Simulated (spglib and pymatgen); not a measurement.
Space group Pnma (No. 62); a = 7.2565 Å, b = 22.7873 Å, c = 6.9273 Å, α = β = γ = 90.00°

| atom | site | symmetry | x | y | z |
|---|---|---|---|---|---|
| Nd | 8d | 1 | 0.3802 | 0.1038 | 0.0550 |
| Nd | 4c | .m. | 0.4528 | 0.2500 | 0.4432 |
| S | 8d | 1 | 0.1662 | 0.1745 | 0.3018 |
| Br | 4c | .m. | 0.1704 | 0.7500 | 0.3646 |
| Br | 8d | 1 | 0.0211 | 0.1199 | 0.8486 |
| Br | 8d | 1 | 0.1781 | 0.0211 | 0.3334 |

Q: List all atoms of the conventional cell.

A: 40 atoms, in fractional coordinates:

| atom | x | y | z |
|---|---|---|---|
| Nd | 0.1198 | 0.6038 | 0.5550 |
| Nd | 0.1198 | 0.8962 | 0.5550 |
| Nd | 0.3802 | 0.1038 | 0.0550 |
| Nd | 0.3802 | 0.3962 | 0.0550 |
| Nd | 0.6198 | 0.6038 | 0.9450 |
| Nd | 0.6198 | 0.8962 | 0.9450 |
| Nd | 0.8802 | 0.1038 | 0.4450 |
| Nd | 0.8802 | 0.3962 | 0.4450 |
| Nd | 0.0472 | 0.7500 | 0.9432 |
| Nd | 0.4528 | 0.2500 | 0.4432 |
| Nd | 0.5472 | 0.7500 | 0.5568 |
| Nd | 0.9528 | 0.2500 | 0.0568 |
| S | 0.1662 | 0.1745 | 0.3018 |
| S | 0.1662 | 0.3255 | 0.3018 |
| S | 0.3338 | 0.6745 | 0.8018 |
| S | 0.3338 | 0.8255 | 0.8018 |
| S | 0.6662 | 0.1745 | 0.1982 |
| S | 0.6662 | 0.3255 | 0.1982 |
| S | 0.8338 | 0.6745 | 0.6982 |
| S | 0.8338 | 0.8255 | 0.6982 |
| Br | 0.1704 | 0.7500 | 0.3646 |
| Br | 0.3296 | 0.2500 | 0.8646 |
| Br | 0.6704 | 0.7500 | 0.1354 |
| Br | 0.8296 | 0.2500 | 0.6354 |
| Br | 0.0211 | 0.1199 | 0.8486 |
| Br | 0.0211 | 0.3801 | 0.8486 |
| Br | 0.4789 | 0.6199 | 0.3486 |
| Br | 0.4789 | 0.8801 | 0.3486 |
| Br | 0.5211 | 0.1199 | 0.6514 |
| Br | 0.5211 | 0.3801 | 0.6514 |
| Br | 0.9789 | 0.6199 | 0.1514 |
| Br | 0.9789 | 0.8801 | 0.1514 |
| Br | 0.1781 | 0.0211 | 0.3333 |
| Br | 0.1781 | 0.4789 | 0.3333 |
| Br | 0.3219 | 0.5211 | 0.8333 |
| Br | 0.3219 | 0.9789 | 0.8333 |
| Br | 0.6781 | 0.0211 | 0.1667 |
| Br | 0.6781 | 0.4789 | 0.1667 |
| Br | 0.8219 | 0.5211 | 0.6667 |
| Br | 0.8219 | 0.9789 | 0.6667 |

Coordinates from mp-28297 of the Materials Project (computed, not measured). (spglib and pymatgen; tolerance 0.01 Å.)
